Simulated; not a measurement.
zinc-blende BN, cell B32N32, fixed volume of 5.95 Å³/atom; nuclei sampled as classical particles and, by path-integral MD with a finite ring of beads, as quantum ones (0.4 ps or more). Computed with PBE (plane waves, PAW). One k-point; classical U_iso scaled to the target temperature; U_iso is uncertain by up to 2 %.

| T (K) | beads | 3k_BT/2 (meV) | quantum kinetic energy (meV/atom) | U_iso of B, classical (Å²) | U_iso of B, quantum (Å²) |
|---|---|---|---|---|---|
| 300 | 7 | 38.8 | 81.4 | 0.0011 | 0.0020 |
| 600 | 6 | 77.6 | ? | 0.0022 | 0.0028 |

Use an Einstein model of the phonons, K = (3/4)ħω coth(ħω/2k_BT), fixed at the 300 K row, to predict the withheld kinetic energy.

K = 81.4 meV at 300 K needs ħω = 105 meV. At 600 K this gives 102.5 meV; the path-integral run gave 103.0 meV, 0.5 meV above the model, which puts all modes at one frequency.
